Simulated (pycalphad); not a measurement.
An equivalent pycalphad script:

```python
from pycalphad import Database, equilibrium, calculate, variables as v
import numpy as np
db = Database('COST507.tdb')
comps = ['W', 'AL', 'VA']
phases = ['AL12W', 'AL2W', 'AL4W', 'AL5W', 'AL77W23', 'AL7W3', 'BCC_A2', 'FCC_A1', 'LIQUID']
eq = equilibrium(db, comps, phases, {v.X('AL'): 0.946, v.T: np.arange(3050, 499, -100), v.P: 101325, v.N: 1}, output=['HM', 'SM'])
```

Source of the numbers: pycalphad with the COST 507 light-alloy database (1999); pressure 1 atm. No gas phase is included, though pure Al would boil below 2777 °C. These are 1990s assessments: newer ones move some temperatures and phases. Amounts are mole fractions of atoms. Diffusion is slow at the low end, where real alloys seldom reach equilibrium.

Results at three of the temperatures:

```
T = 2050.00 K, P = 101325 Pa, N = 1 mol of atoms
G = -134507 J/mol, H = 63323 J/mol, S = 96.50 J/(mol K)  (SER reference)
chemical potentials (J/mol): W -141196, Al -134125
phase             fraction       x(W)      x(Al)
LIQUID              1.0000     0.0540     0.9460
```

```
T = 1450.00 K, P = 101325 Pa, N = 1 mol of atoms
G = -79811 J/mol, H = 41275 J/mol, S = 83.51 J/(mol K)  (SER reference)
chemical potentials (J/mol): W -95468, Al -78917
phase             fraction       x(W)      x(Al)
LIQUID              0.8430     0.0268     0.9732
AL4W                0.1570     0.2000     0.8000
```

```
T = 750.00 K, P = 101325 Pa, N = 1 mol of atoms
G = -30619 J/mol, H = 8888 J/mol, S = 52.68 J/(mol K)  (SER reference)
chemical potentials (J/mol): W -85742, Al -27473
phase             fraction       x(W)      x(Al)
AL12W               0.7018     0.0769     0.9231
FCC_A1              0.2982   5.69e-05     0.9999
```

Changes of the phase set, refined by bisection:

```
T (°C)     phases above    phases below
-------  --------------  --------------
1260.0           liquid   AL4W + liquid
877 ± 1   AL4W + liquid   AL5W + liquid
696.4     AL5W + liquid  AL12W + liquid
660.4    AL12W + liquid     AL12W + fcc
```

Database names, with the compositions (at.%) that they take in these runs: AL4W: Al 80 W 20; AL5W: Al 83 W 17; AL12W: Al 92 W 8. FCC_A1 is fcc.
